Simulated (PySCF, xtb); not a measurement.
C3H7FOSi, SMILES C[SiH2][C@@H](F)C=O. The values are those of a single conformer.

Harmonic wavenumbers (cm⁻¹) from GFN2-xTB run with xtb at its own minimum, in rising order: 41, 98, 131, 151, 190, 259, 344, 449, 541, 565, 636, 677, 746, 768, 821, 836, 882, 1032, 1060, 1100, 1242, 1363, 1365, 1463, 1470, 1759, 2264, 2302, 2779, 2945, 3027, 3030, 3051.

Question: What does PBE-D3(BJ)/def2-SVP (PySCF) give at its own minimum? (The exact figures need the calculation; the answer reports its results.)

Answer: 56, 89, 134, 148, 188, 255, 347, 468, 532, 562, 664, 695, 719, 851, 859, 902, 916, 1030, 1051, 1100, 1215, 1236, 1330, 1380, 1386, 1781, 2171, 2186, 2781, 2965, 2982, 3085, 3089. Paired by order, the mean absolute difference is 34 cm⁻¹ and the zero-point energies are 56.3 and 56.0 kcal/mol.
